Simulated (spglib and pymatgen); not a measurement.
Space group Pnma (No. 62); a = 5.593 Å, b = 7.634 Å, c = 5.284 Å, α = 90.00°, β = 90.00°, γ = 90.00°

| atom | site | symmetry | x | y | z |
|---|---|---|---|---|---|
| Ho | 4c | .m. | 0.4310 | 0.2500 | 0.0205 |
| Ga | 4a | -1 | 0.0000 | 0.0000 | 0.0000 |
| O | 4c | .m. | 0.0415 | 0.2500 | 0.8852 |
| O | 8d | 1 | 0.1961 | 0.0588 | 0.3062 |

Problem. Generate every atomic position in the conventional cell.

Solution. 20 atoms, in fractional coordinates:

| atom | x | y | z |
|---|---|---|---|
| Ho | 0.0690 | 0.7500 | 0.5205 |
| Ho | 0.4310 | 0.2500 | 0.0205 |
| Ho | 0.5690 | 0.7500 | 0.9795 |
| Ho | 0.9310 | 0.2500 | 0.4795 |
| Ga | 0.0000 | 0.0000 | 0.0000 |
| Ga | 0.0000 | 0.5000 | 0.0000 |
| Ga | 0.5000 | 0.0000 | 0.5000 |
| Ga | 0.5000 | 0.5000 | 0.5000 |
| O | 0.0415 | 0.2500 | 0.8852 |
| O | 0.4585 | 0.7500 | 0.3852 |
| O | 0.5415 | 0.2500 | 0.6148 |
| O | 0.9585 | 0.7500 | 0.1148 |
| O | 0.1961 | 0.0588 | 0.3062 |
| O | 0.1961 | 0.4412 | 0.3062 |
| O | 0.3039 | 0.5588 | 0.8062 |
| O | 0.3039 | 0.9412 | 0.8062 |
| O | 0.6961 | 0.0588 | 0.1938 |
| O | 0.6961 | 0.4412 | 0.1938 |
| O | 0.8039 | 0.5588 | 0.6938 |
| O | 0.8039 | 0.9412 | 0.6938 |

Structure: Materials Project mp-755416, relaxed with DFT. Worked out with spglib and pymatgen to 0.01 Å.
